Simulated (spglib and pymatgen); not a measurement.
This cell was written in a non-standard basis with a shifted origin.

```yaml
crystal:
  lattice:
    - [5.05784, 4.57365, 0.32697]
    - [8.78537, 2.25660, -4.90216]
    - [-10.36634, 3.87212, 4.89006]
  atoms:
    - { symbol: Ba, position: [0.76379, 0.55787, 0.08457] }
    - { symbol: Ba, position: [0.76379, 0.80787, 0.58457] }
    - { symbol: O, position: [0.46731, 0.82171, 0.99382] }
    - { symbol: O, position: [0.28581, 0.97774, 0.47180] }
    - { symbol: O, position: [0.46731, 0.65901, 0.49382] }
    - { symbol: O, position: [0.24177, 0.72530, 0.69734] }
    - { symbol: O, position: [0.28581, 0.64044, 0.97180] }
    - { symbol: O, position: [0.06027, 0.54403, 0.67532] }
    - { symbol: O, position: [0.24177, 0.38800, 0.19734] }
    - { symbol: O, position: [0.06027, 0.70673, 0.17532] }
    - { symbol: Pd, position: [0.26379, 0.68287, 0.33457] }
    - { symbol: Pd, position: [0.76379, 0.18287, 0.33457] }
    - { symbol: Pd, position: [0.26379, 0.68287, 0.83457] }
    - { symbol: Pd, position: [0.76379, 0.68287, 0.83457] }
```

Task: What is the symmetry of this crystal? Give space group, standard cell and sites.

Result: Tetragonal, point group 4/m, Pearson symbol tI28; the primitive cell holds 14 atoms. Sites, in one of the equivalent choices of origin:

Space group I4₁/a, origin choice 1 (No. 88); a = b = 6.329 Å, c = 10.310 Å, α = β = γ = 90.00°

```tsv
atom	site	symmetry	x	y	z
Ba	4a	-4..	0.0000	0.0000	0.0000
Pd	8d	-1	0.2500	0.0000	0.3750
O	16f	1	0.2390	0.1482	0.2063
```

The structure is the DFT-relaxed one (GGA, GGA+U or r2SCAN) of Materials Project entry mp-759541. By spglib and pymatgen, symprec 0.01 Å.
